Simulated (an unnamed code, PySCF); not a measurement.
Gas-phase reaction in SMILES: c1ccncc1 [pyridine] + 5 C (CH4) + N (NH3) → 2 C=C (C2H4) [ethene] + C=N (CH3N) + 2 CC (C2H6) + CN (CH5N) [methanamine]
Each molecule is optimised on its own at B3LYP-D3(BJ)/def2-TZVP (unnamed code). Frequencies are from the unnamed code or PySCF. Unstable Hartree-Fock reference: c1ccncc1.

Property: bond separation energy (enthalpy at 298 K, with B3LYP-D3(BJ) rigid-rotor harmonic-oscillator terms), in kcal/mol. Correlated levels leave the core frozen unless marked. No spin-orbit coupling. Non-relativistic. Basis-set limits of correlation are two-point, X^-3; Hartree-Fock from the larger set. The bracket is a focal-point correction in the basis named.

From measured enthalpies of formation at 298 K: 67.6 kcal/mol (c1ccncc1 33.6, G2/97 table; C (CH4) -17.8, ATcT 1.112; C=C (C2H4) 12.6, ATcT 1.112; C=N (CH3N) 21.2, ATcT 1.112; CC (C2H6) -20.0, ATcT 1.112; CN (CH5N) -5.0, ATcT 1.112; N (NH3) -10.9, ATcT 1.112). It holds spin-orbit effects, which the calculations lack, and core correlation, which the frozen-core levels lack. This is an older compilation, not checked against later work.

| level | program | bond separation energy (kcal/mol) | error against measurement |
|---|---|---|---|
| HF/6-31G* | unnamed code | 64.5 | -3.1 |
| RI-HF/cc-pVQZ | unnamed code | 61.4 | -6.2 |
| revPBE-D3(BJ)/def2-TZVPD | unnamed code + dftd3 | 71.5 | 3.9 |
| r2SCAN-D3(BJ)/def2-TZVPD | unnamed code + dftd3 | 75.0 | 7.4 |
| r2SCAN-D4/def2-TZVPD | unnamed code + dftd4 | 75.0 | 7.4 |
| B2GP-PLYP-D3(BJ)/def2-TZVPD | unnamed code + dftd3 | 72.0 | 4.4 |
| RI-MP2/CBS(cc-pVTZ,cc-pVQZ)+[CCSD(T)-MP2]/cc-pVTZ | unnamed code | 66.7 | -0.9 |
